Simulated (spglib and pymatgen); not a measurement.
# Yb5(InSb3)2: one structure

Data:

```xyz
26
Lattice="7.4577 0.0000 0.0000 0.0000 23.1586 0.0000 0.0000 0.0000 4.5465" Properties=species:S:1:pos:R:3 pbc="T T T"
Yb     0.3093    21.0803     2.2733
Yb     7.1484     2.0782     2.2733
Yb     4.0382    13.6575     2.2733
Yb     3.4195     9.5010     2.2733
Yb     1.7221    17.2378     2.2733
Yb     5.7357     5.9207     2.2733
Yb     5.4509    17.5000     2.2733
Yb     2.0068     5.6586     2.2733
Yb     3.7289     0.0000     2.2733
Yb     0.0000    11.5793     2.2733
In     2.4096     2.7816     0.0000
In     5.0481    20.3770     0.0000
In     6.1384     8.7977     0.0000
In     1.3193    14.3608     0.0000
Sb     5.2003    11.6085     0.0000
Sb     2.2574    11.5501     0.0000
Sb     1.4714    23.1294     0.0000
Sb     5.9863     0.0292     0.0000
Sb     0.3641     8.4066     2.2733
Sb     7.0936    14.7520     2.2733
Sb     4.0929     3.1727     2.2733
Sb     3.3648    19.9858     2.2733
Sb     0.0346     4.3960     0.0000
Sb     7.4231    18.7626     0.0000
Sb     3.7635     7.1833     0.0000
Sb     3.6943    15.9752     0.0000
```

Reduce this cell to its standard setting and name the space group.

Orthorhombic, point group mmm, Pearson symbol oP26; the primitive cell holds 26 atoms. Sites, in one of the equivalent choices of origin:

Space group Pbam (No. 55); a = 7.4577 Å, b = 23.1586 Å, c = 4.5465 Å, α = 90.00°, β = 90.00°, γ = 90.00°

| atom | site | symmetry | x | y | z |
|---|---|---|---|---|---|
| Yb | 4h | ..m | 0.4585 | 0.4103 | 0.5000 |
| Yb | 4h | ..m | 0.2691 | 0.2443 | 0.5000 |
| Yb | 2d | ..2/m | 0.0000 | 0.5000 | 0.5000 |
| In | 4g | ..m | 0.3231 | 0.1201 | 0.0000 |
| Sb | 4g | ..m | 0.3027 | 0.4987 | 0.0000 |
| Sb | 4h | ..m | 0.0488 | 0.3630 | 0.5000 |
| Sb | 4g | ..m | 0.0046 | 0.1898 | 0.0000 |

Structure: Materials Project mp-628593, relaxed with DFT. By spglib and pymatgen, symprec 0.01 Å.
